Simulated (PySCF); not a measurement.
Gas-phase reaction: AlH2Cl + 2 Cl2 = AlCl3 + 2 HCl

Energies from PySCF, thermal terms from the rigid-rotor harmonic-oscillator model, ideal gas at 1 bar. † marks an energy on the PBE0/def2-TZVP geometry and frequencies; other levels use their own. 6-31G* has spherical d functions here. All species are closed-shell singlets. B3LYP is the form with VWN-RPA correlation. AlH2Cl: computed as isolated molecules; such fragments, hydroxides, amides, oligomers or adducts are transient or little studied in the gas. The harmonic model lacks anharmonicity and excited electronic states, which grow with temperature; levels with a mode under 35 cm⁻¹ are left out.

```json
[
 {"level": "B3LYP/6-31G*", "ΔE electronic, kJ": "-632", "ΔH°(298 K), kJ": "-625", "ΔS°(298 K), J/K": "-13", "ΔG°(1000 K), kJ": "-614"},
 {"level": "HF/def2-TZVP†", "ΔE electronic, kJ": "-686", "ΔH°(298 K), kJ": "-679", "ΔS°(298 K), J/K": "-12", "ΔG°(1000 K), kJ": "-670"},
 {"level": "PBE/def2-TZVP†", "ΔE electronic, kJ": "-616", "ΔH°(298 K), kJ": "-609", "ΔS°(298 K), J/K": "-12", "ΔG°(1000 K), kJ": "-600"},
 {"level": "r2SCAN/def2-TZVP†", "ΔE electronic, kJ": "-666", "ΔH°(298 K), kJ": "-658", "ΔS°(298 K), J/K": "-12", "ΔG°(1000 K), kJ": "-649"},
 {"level": "ωB97X-V/def2-TZVP†", "ΔE electronic, kJ": "-653", "ΔH°(298 K), kJ": "-645", "ΔS°(298 K), J/K": "-12", "ΔG°(1000 K), kJ": "-636"}
]
```
ΔH° is lowest at HF/def2-TZVP† and highest at PBE/def2-TZVP†. No reference value is set beside these.
